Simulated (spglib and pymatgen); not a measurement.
Film: Ho5Tl3, I4/mcm (No. 140), a = b = 8.0102 Å, c = 14.3608 Å, α = β = γ = 90.00°.

Substrate: Cu, Fm-3m (No. 225), a = b = c = 3.5774 Å, α = β = γ = 90.00°; face (111).

Q: How well do low-index faces of Ho5Tl3 match Cu (111)? Give a small common cell within about 3 % in length and 1 % in angle.

A: Several could match; the one computed here: lattice matching after Zur and McGill, cells up to 250 Å², about 3 % in length and 1 % in angle, strain as put on the film; geometry alone, chemistry at the interface ignored.

```
film face  film meshes  substrate meshes  area (Å²)  side 1 (Å)  side 2 (Å)  angle (°)  strain 1 (%)  strain 2 (%)
---------  -----------  ----------------  ---------  ----------  ----------  ---------  ------------  ------------
(001)                3                35      194.0       11.59       17.71       70.9          +2.3          -1.1
(100)             none                 –          –           –           –          –             –             –
(110)             none                 –          –           –           –          –             –             –
(101)             none                 –          –           –           –          –             –             –
```

Cu: Structure: Materials Project mp-30, relaxed with DFT.

Structure: Materials Project mp-1212214, relaxed with DFT. Analysis: spglib and pymatgen, 0.01 Å.
